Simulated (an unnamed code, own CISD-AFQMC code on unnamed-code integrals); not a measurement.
C2H3NSi, SMILES `[C-]#[N+][C][SiH3]` (excited singlet) (charge 0, multiplicity 1). This singlet is an excited state, 0.57 eV above the relaxed triplet at the level B3LYP/cc-pVTZ // PBE0-D3(BJ)/def2-TZVP (unnamed code).

Cartesian coordinates (Å):
```xyz
7

C      2.8555    -0.0316    -0.2199
N      1.7338    -0.3567     0.0729
C      0.5811    -0.7926     0.4345
Si    -0.9785     0.1604    -0.0161
H     -1.6086     0.4345     1.2993
H     -1.7824    -0.8294    -0.7754
H     -0.8010     1.4155    -0.7954
```
Charge 0, spin multiplicity 1.

Frozen-core energies in cc-pVDZ from the unnamed code at a geometry from PBE0-D3(BJ)/def2-TZVP; the HF reference has <S^2> = 0.00 (restricted, and unstable towards unrestricted orbitals) and the T1 diagnostic is 0.019.

```csv
level,energy (Ha),difference from CCSDT(Q) (mHa)
HF,-420.70978,541.31
MP2,-421.17883,72.26
CCSD,-421.22550,25.59
CCSD(T),-421.24739,3.70
CCSDT,-421.24901,2.08
"phaseless AFQMC, CISD trial (own CISD-AFQMC code on the unnamed code integrals; ±0.40 mHa)",-421.25093,0.16
CCSDT(Q),-421.25109,0.00
```
